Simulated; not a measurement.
Input:

Input for the program:
```yaml
crystal:
  periodic: [false, false, false]
  atoms:
    - {symbol: B, position_ang: [-0.00000000, -0.00000000, -0.81583074]}
    - {symbol: N, position_ang: [0.00000000, 0.00000000, 0.38359461]}
    - {symbol: H, position_ang: [0.00000000, 0.00000000, 1.39399142]}
basis:
  gaussian:
    orbitals: aug-cc-pVDZ
total_charge: 1
magnetization: {spin_polarized: false}
correlation: {method: ccsd_t, electrons: outside_noble_gas}
output: {forces: true}
```

**Question.** What final total energy does it print?

**Answer.** -79.47830 Eh (CCSD(T)/aug-cc-pVDZ). The basis has 55 functions.

It need not be the lowest isomer of its formula.
